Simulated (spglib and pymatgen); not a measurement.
Space group P6₃/mmc (No. 194); a = 8.4867 Å, b = 8.4867 Å, c = 8.2417 Å, α = 90.00°, β = 90.00°, γ = 120.00°

```csv
atom,site,symmetry,x,y,z
Yb,2b,-6m2,0.0000,0.0000,0.2500
Yb,2d,-6m2,0.6667,0.3333,0.2500
Fe,4f,3m.,0.3333,0.6667,0.1034
Fe,6g,.2/m.,0.5000,0.5000,0.5000
Fe,12j,m..,0.0449,0.3732,0.2500
Fe,12k,.m.,0.3323,0.1661,0.0193
```

Do the factor-group analysis of the Γ-point phonons.

Point group 6/mmm, 38 atoms in the primitive cell, 114 modes. Γ = 5A1g + 3A2g + 6B1g + 2B2g + 6E1g + 10E2g + 3A1u + 8A2u + 4B1u + 7B2u + 13E1u + 9E2u. Acoustic: A2u + E1u. IR active: 7A2u + 12E1u. Raman active: 5A1g + 6E1g + 10E2g. Silent: 3A2g + 6B1g + 2B2g + 3A1u + 4B1u + 7B2u + 9E2u. (Labels as in phonopy's character tables, standard setting.)

Structure: Materials Project mp-1195706, relaxed with DFT. (spglib and pymatgen; tolerance 0.01 Å.)
